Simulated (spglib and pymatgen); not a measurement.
Y$_{3}$Al$_{3}$NiGe$_{2}$: a form to analyse

Space group P-62m (No. 189); a = b = 6.9325 Å, c = 4.1629 Å, α = β = 90.00°, γ = 120.00°

```csv
atom,site,symmetry,x,y,z
Y,3f,m2m,0.0000,0.5965,0.0000
Al,3g,m2m,0.7736,0.7736,0.5000
Ni,1a,-62m,0.0000,0.0000,0.0000
Ge,2d,-6..,0.3333,0.6667,0.5000
```

Task: List the spots of the zero-order Laue zone for the beam along [112].

Result: one of each Friedel pair, out to 0.83 1/Å (kinematic intensities, thin crystal, no double diffraction; above 0.5 % of the strongest):

```json
[
 {"hkl": "2 -2 0", "g (1/Å)": "0.333", "d (Å)": "3.002", "I (%)": "15"},
 {"hkl": "1 1 -1", "g (1/Å)": "0.375", "d (Å)": "2.664", "I (%)": "100"},
 {"hkl": "2 0 -1", "g (1/Å)": "0.411", "d (Å)": "2.435", "I (%)": "95"},
 {"hkl": "0 2 -1", "g (1/Å)": "0.411", "d (Å)": "2.435", "I (%)": "95"},
 {"hkl": "3 -3 0", "g (1/Å)": "0.500", "d (Å)": "2.001", "I (%)": "74"},
 {"hkl": "3 -1 -1", "g (1/Å)": "0.502", "d (Å)": "1.992", "I (%)": "17"},
 {"hkl": "1 -3 1", "g (1/Å)": "0.502", "d (Å)": "1.992", "I (%)": "17"},
 {"hkl": "4 -2 -1", "g (1/Å)": "0.625", "d (Å)": "1.600", "I (%)": "2.4"},
 {"hkl": "2 -4 1", "g (1/Å)": "0.625", "d (Å)": "1.600", "I (%)": "2.4"},
 {"hkl": "4 -4 0", "g (1/Å)": "0.666", "d (Å)": "1.501", "I (%)": "0.7"},
 {"hkl": "2 2 -2", "g (1/Å)": "0.751", "d (Å)": "1.332", "I (%)": "13"},
 {"hkl": "5 -3 -1", "g (1/Å)": "0.765", "d (Å)": "1.308", "I (%)": "24"},
 {"hkl": "3 -5 1", "g (1/Å)": "0.765", "d (Å)": "1.308", "I (%)": "24"},
 {"hkl": "3 1 -2", "g (1/Å)": "0.769", "d (Å)": "1.300", "I (%)": "9.8"},
 {"hkl": "1 3 -2", "g (1/Å)": "0.769", "d (Å)": "1.300", "I (%)": "9.8"},
 {"hkl": "5 -5 0", "g (1/Å)": "0.833", "d (Å)": "1.201", "I (%)": "24"}
]
```

Structure: Materials Project mp-10209, relaxed with DFT. Worked out with spglib and pymatgen to 0.01 Å.
